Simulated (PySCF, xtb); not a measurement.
C₄H₅BO₂, SMILES B1(C=C)OCC1=O.

GFN2-xTB run with xtb at its own geometry gives an orbital gap of 2.11 eV and a dipole moment of 1.74 D.

Coordinates come from a PBE-D3(BJ)/def2-SVP optimisation. The structure was generated by enumeration, and PubChem lists no compound with its InChIKey, so it may never have been made. The values are those of a single conformer.

What does PBE/def2-TZVP (PySCF) give? (The exact figures need the calculation; the answer reports its results.)

gap 2.19 eV (levels -5.54 and -3.35 eV), dipole 1.39 D.
